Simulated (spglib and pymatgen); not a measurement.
## TePbF$_{6}$ structure problem

```cif
data_F24Pb4Te4
_chemical_formula_sum 'Te4 Pb4 F24'
_space_group_name_H-M_alt 'P21/c'
_space_group_IT_number 14
_space_group_name_Hall '-P 2ybc'
_cell_length_a 4.58402
_cell_length_b 12.77687
_cell_length_c 8.38995
_cell_angle_alpha 90.000
_cell_angle_beta 101.452
_cell_angle_gamma 90.000
loop_
_atom_site_label
_atom_site_type_symbol
_atom_site_symmetry_multiplicity
_atom_site_Wyckoff_symbol
_atom_site_fract_x
_atom_site_fract_y
_atom_site_fract_z
_atom_site_occupancy
Te1 Te 4 e 0.06190 0.27470 0.46650 1
Pb1 Pb 4 e 0.64760 0.00510 0.30090 1
F1 F 4 e 0.11660 0.67180 0.36490 1
F2 F 4 e 0.25710 0.31060 0.16530 1
F3 F 4 e 0.21720 0.03360 0.41560 1
F4 F 4 e 0.32200 0.10320 0.03570 1
F5 F 4 e 0.19470 0.88040 0.16040 1
F6 F 4 e 0.30270 0.68260 0.05790 1
```

With the formal charges Te +4, Pb +2, F -1, give the electrostatic site potentials and the Ewald energy per formula unit.

Ewald energy -125.01 eV per TePbF6 (-12062 kJ/mol). Potentials: Te (4e) -35.52 V, Pb (4e) -19.57 V, F (4e at 0.117, 0.672, 0.365) 12.45 V, F (4e at 0.257, 0.311, 0.165) 12.94 V, F (4e at 0.217, 0.034, 0.416) 8.70 V, F (4e at 0.322, 0.103, 0.036) 11.24 V, F (4e at 0.195, 0.880, 0.160) 11.24 V, F (4e at 0.303, 0.683, 0.058) 12.24 V (zero of potential: the cell average). This is the point-charge term alone, without repulsion, polarisation or covalency.

The structure is the DFT-relaxed one (GGA, GGA+U or r2SCAN) of Materials Project entry mp-29178. Analysis: spglib and pymatgen, 0.01 Å.
